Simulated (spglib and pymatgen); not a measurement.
Pr₂In₃Cu: one structure

An unreduced description of a crystal follows.

```cif
data_Cu2In6Pr4
_chemical_formula_sum 'Cu2 In6 Pr4'
_space_group_name_H-M_alt 'P 1'
_space_group_IT_number 1
_cell_length_a 9.20527
_cell_length_b 9.20527
_cell_length_c 11.46392
_cell_angle_alpha 54.424
_cell_angle_beta 75.523
_cell_angle_gamma 30.428
loop_
_space_group_symop_operation_xyz
  'x, y, z'
loop_
_atom_site_label
_atom_site_type_symbol
_atom_site_fract_x
_atom_site_fract_y
_atom_site_fract_z
_atom_site_occupancy
Cu1 Cu 0.29088 0.93935 0.07718 1
Cu2 Cu 0.29088 0.43935 0.57718 1
In1 In 0.46920 0.85020 0.49967 1
In2 In 0.69358 0.73800 0.27853 1
In3 In 0.69358 0.23800 0.77853 1
In4 In 0.90316 0.63322 0.71665 1
In5 In 0.46920 0.35020 0.99967 1
In6 In 0.90316 0.13322 0.21665 1
Pr1 Pr 0.34978 0.90990 0.77330 1
Pr2 Pr 0.81218 0.67870 0.00450 1
Pr3 Pr 0.81218 0.17870 0.50450 1
Pr4 Pr 0.34978 0.40990 0.27330 1
```

Determine the space group and list the independent atoms.

Trigonal, point group 3m, Pearson symbol hP6; the primitive cell holds 6 atoms. Sites, in one of the equivalent choices of origin:

Space group P3m1 (No. 156); a = b = 4.8314 Å, c = 7.8355 Å, α = β = 90.00°, γ = 120.00°

```json
[
 {"atom": "Pr", "site": "1c", "symmetry": "3m.", "x": "0.6667", "y": "0.3333", "z": "0.7257"},
 {"atom": "Pr", "site": "1c", "symmetry": "3m.", "x": "0.6667", "y": "0.3333", "z": "0.2633"},
 {"atom": "In", "site": "1a", "symmetry": "3m.", "x": "0.0000", "y": "0.0000", "z": "0.4834"},
 {"atom": "In", "site": "1a", "symmetry": "3m.", "x": "0.0000", "y": "0.0000", "z": "0.0494"},
 {"atom": "In", "site": "1b", "symmetry": "3m.", "x": "0.3333", "y": "0.6667", "z": "0.9405"},
 {"atom": "Cu", "site": "1b", "symmetry": "3m.", "x": "0.3333", "y": "0.6667", "z": "0.5377"}
]
```

Structure: Materials Project mp-1219982, relaxed with DFT. Worked out with spglib and pymatgen to 0.01 Å.
